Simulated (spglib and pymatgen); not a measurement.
```cif
data_B4Fe2W4
_chemical_formula_sum 'Fe2 B4 W4'
_space_group_name_H-M_alt 'Immm'
_space_group_IT_number 71
_space_group_name_Hall '-I 2 2'
_cell_length_a 3.15205
_cell_length_b 4.56278
_cell_length_c 7.09924
_cell_angle_alpha 90.000
_cell_angle_beta 90.000
_cell_angle_gamma 90.000
loop_
_atom_site_label
_atom_site_type_symbol
_atom_site_symmetry_multiplicity
_atom_site_Wyckoff_symbol
_atom_site_fract_x
_atom_site_fract_y
_atom_site_fract_z
_atom_site_occupancy
Fe1 Fe 2 a 0.00000 0.00000 0.00000 1
B1 B 4 h 0.00000 0.20657 0.50000 1
W1 W 4 j 0.00000 0.50000 0.20320 1
```

Describe the stacking of atomic layers parallel to (011) and the surface mesh of an ideal cut.

Surface mesh 3.152 Å × 4.504 Å, angle 110.5°, area 13.30 Å². The stacking repeats (up to a lateral shift) every 3.838 Å. Layers (atoms within 0.1 Å grouped), per mesh:

```json
[
 {"layer": "1", "height (Å)": "0.01", "atoms": "W B", "gap to next (Å)": "1.13"},
 {"layer": "2", "height (Å)": "1.14", "atoms": "Fe", "gap to next (Å)": "1.13"},
 {"layer": "3", "height (Å)": "2.27", "atoms": "B W", "gap to next (Å)": "1.57"}
]
```

Coordinates from mp-1068296 of the Materials Project (computed, not measured). Analysis: spglib and pymatgen, 0.01 Å.
